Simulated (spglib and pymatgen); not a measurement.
Ce$_{2}$Si$_{5}$Ni$_{3}$: orthorhombic, a = 9.5646 Å, b = 11.3502 Å, c = 5.7398 Å, α = 90.00°, β = 90.00°, γ = 90.00°.

Problem. Give the spacings of the planes (-2 3 -1) and (233) and the angle between them.

Solution. d(-2 3 -1) = 2.636 Å, d(233) = 1.608 Å, angle between normals 106.0°; both lie in the zone [3 1 -3].

Problem. Give the spacings of the planes (232) and (-1 3 -2) and the angle between them.

Solution. d(232) = 2.063 Å, d(-1 3 -2) = 2.224 Å, angle between normals 109.7°; both lie in the zone [-12 2 9].

Problem. Give the spacings of the planes (-2 1 2) and (-2 3 0) and the angle between them.

Solution. d(-2 1 2) = 2.405 Å, d(-2 3 0) = 2.967 Å, angle between normals 61.4°; both lie in the zone [-3 -2 -2].

Coordinates from mp-1183797 of the Materials Project (computed, not measured). Worked out with spglib and pymatgen to 0.01 Å.
